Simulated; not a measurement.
# Convergence study of the k-point mesh at a smearing width of 0.3 eV for Na (Im-3m, 1 atom in the cell)

```
CELL_PARAMETERS angstrom
     -2.14065     2.14065     2.14065
      2.14065    -2.14065     2.14065
      2.14065     2.14065    -2.14065
ATOMIC_POSITIONS crystal
  Na 0.00000 0.00000 0.00000
```

Method: PBE (plane waves, PAW).

Base settings: basis.ecutwfc = 420 eV; kpoints.mp_grid.grid = 11 11 11; hamiltonian.xc = pbe; hamiltonian.pseudopotentials = {kind: paw} (the program's default PAW files); scf.occupations.method = fermi_dirac; scf.occupations.width = 0.1 eV.

In this ladder: scf.occupations.width = 0.3 eV.

The count of work is k-points × plane waves × bands × iterations; it is no time. 

The starting cell has typed, rounded lattice constants, without a prior relaxation at this level. Its lattice was rescaled by up to half a per cent. The program's pressure includes its estimate of the finite-basis (Pulay) stress.

```csv
kpoints.mp_grid.grid,free energy less the last step's (meV/atom),pressure (GPa),count of work / last
4 4 4,31.34,-0.08,0.016
5 5 5,-6.97,-0.28,0.020
6 6 6,3.92,-0.22,0.031
7 7 7,-1.45,-0.26,0.039
8 8 8,0.90,-0.24,0.057
10 10 10,0.16,-0.25,0.092
12 12 12,0.00,-0.25,0.14
14 14 14,-0.01,-0.25,0.20
17 17 17,0.00,-0.25,0.32
21 21 21,0.00,-0.25,0.56
26 26 26,0.00,-0.25,1.0
```

Coarsest kpoints.mp_grid.grid that holds the pressure within 0.1 GPa of the last step, with all finer ones: 5 5 5, at 0.020 of the last step's count of work; the step before is off by 0.18 GPa.

Coarsest kpoints.mp_grid.grid that holds the free energy within 0.5 meV/atom of the last step, with all finer ones: 10 10 10, at 0.092 of the last step's count of work; the step before is off by 0.90 meV/atom.

Keys are those of the program.
